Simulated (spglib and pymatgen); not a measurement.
# Y$_{6}$CoBi$_{2}$: a form to analyse

The cell below is in an arbitrary setting: basis, origin, orientation and order of atoms are not standard.

```
Y6CoBi2
1.0
    4.21067    -7.29310     4.11703
    0.00000     0.00000     4.11703
   -8.42135     0.00000     0.00000
Bi Co Y
2 1 6
Direct
  0.49861   0.27739   0.03226
  0.83195   0.94405   0.69893
  0.16528   0.11072   0.36559
  0.39738   0.37862   0.59769
  0.77045   0.50555   0.97076
  0.16528   0.11072   0.76042
  0.93318   0.84282   0.36559
  0.16528   0.61072   0.13349
  0.56011   0.71589   0.36559
```

Task: Find the space group, the conventional cell and the occupied Wyckoff positions.

Result: Hexagonal, point group -6m2, Pearson symbol hP9; the primitive cell holds 9 atoms. Sites, in one of the equivalent choices of origin:

Space group P-62m (No. 189); a = b = 8.421 Å, c = 4.117 Å, α = β = 90.00°, γ = 120.00°

```
atom  site  symmetry       x       y       z
----  ----  --------  ------  ------  ------
Y       3f       m2m  0.0000  0.2321  0.0000
Y       3g       m2m  0.3948  0.3948  0.5000
Co      1b      -62m  0.0000  0.0000  0.5000
Bi      2c      -6..  0.3333  0.6667  0.0000
```

Coordinates from mp-30921 of the Materials Project (computed, not measured). By spglib and pymatgen, symprec 0.01 Å.
